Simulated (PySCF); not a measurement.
Gas-phase reaction: CH3C(CH3)2CH3 + C3H8 = 4 C2H5

Energies from PySCF (xtb for GFN2), thermal terms from the rigid-rotor harmonic-oscillator model, ideal gas at 1 bar. The comparison is the NASA 1993 polynomial table, which mixes measured and estimated data. S°(298 K) at PBE0/def2-TZVP differs from the NASA 1993 table for C2H5 (+9 J/mol/K); whether the harmonic model or the table's entry is off was not settled. † marks an energy on the PBE0/def2-TZVP geometry and frequencies; other levels use their own. MP2 and CCSD(T) freeze the core. 6-31G* has spherical d functions here. Open shells (unrestricted): C2H5 (multiplicity 2); the rest are closed-shell singlets. GFN2 has no spin-polarisation term. B3LYP is the form with VWN-RPA correlation. MP2 isn't extrapolated to the basis-set limit; its ΔH°(298 K) is 791.2 kJ in def2-SVP and 793.6 kJ in def2-TZVPP. CCSD(T) isn't extrapolated to the basis-set limit. The harmonic model lacks anharmonicity and excited electronic states, which grow with temperature; levels with a mode under 35 cm⁻¹ are left out. Internal rotation in CH3C(CH3)2CH3, C3H8, C2H5 is treated as a harmonic vibration of one conformer, which makes the entropy rough. The table's entry may be an old estimate for CH3C(CH3)2CH3, C2H5 (not checked at source).

| level | ΔH°(298 K), kJ | minus table | ΔG°(2500 K), kJ |
|---|---|---|---|
| table | 746.3 | - | -205.9 |
| B3LYP/def2-TZVP† | 663.2 | -83.1 | -465.2 |
| CCSD(T)/def2-SVP† | 753.9 | 7.6 | -374.5 |
| GFN2-xTB | 980.6 | 234.3 | -176.0 |
| HF/6-31G* | 492.3 | -254.0 | -636.6 |
| M06-2X/def2-TZVP† | 749.5 | 3.2 | -378.9 |
| MP2/def2-TZVPP† | 793.6 | 47.3 | -334.8 |
| PBE/def2-SVP | 731.7 | -14.6 | -395.3 |
